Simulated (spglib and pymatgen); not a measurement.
A powder of NaS is hexagonal.

Simulated powder pattern, Cu Kα, λ = 1.54184 Å (kinematic, ideal powder, no thermal factors, no anomalous dispersion; the 18 strongest lines at most, above 1 %, up to 2θ = 90°):

| 2θ (°) | I/Imax (%) |
|---|---|
| 21.45 | 11 |
| 23.51 | 79 |
| 28.91 | 80 |
| 32.03 | 17 |
| 40.12 | 8.7 |
| 41.33 | 100 |
| 41.35 | 94 |
| 48.09 | 8.8 |
| 51.22 | 13 |
| 53.26 | 11 |
| 57.13 | 12 |
| 59.89 | 27 |
| 64.40 | 8.8 |
| 67.83 | 8.4 |
| 74.57 | 10 |
| 75.35 | 13 |
| 75.37 | 26 |
| 89.78 | 8.0 |

Index the lines and give the lattice centring and cell parameters.

Centring P, a = 7.5681 Å, b = 7.5681 Å, c = 5.3468 Å, α = 90.00°, β = 90.00°, γ = 120.00°. Lines: 21.45° (1 0 -1 1), 23.51° (1 1 -2 0), 28.91° (1 1 -2 1), 32.03° (2 0 -2 1), 40.12° (2 1 -3 1), 41.33° (3 0 -3 0), 41.35° (1 1 -2 2), 48.09° (2 2 -4 0), 51.22° (2 2 -4 1), 53.26° (1 0 -1 3), 57.13° (1 1 -2 3), 59.89° (2 2 -4 2), 64.40° (2 1 -3 3), 67.83° (4 1 -5 1), 74.57° (3 1 -4 3), 75.35° (3 3 -6 0), 75.37° (4 1 -5 2), 89.78° (6 0 -6 0). The structure behind the pattern has space group P-62m (No. 189); the lines alone need not fix it.

Coordinates from mp-409 of the Materials Project (computed, not measured). Analysis: spglib and pymatgen, 0.01 Å.
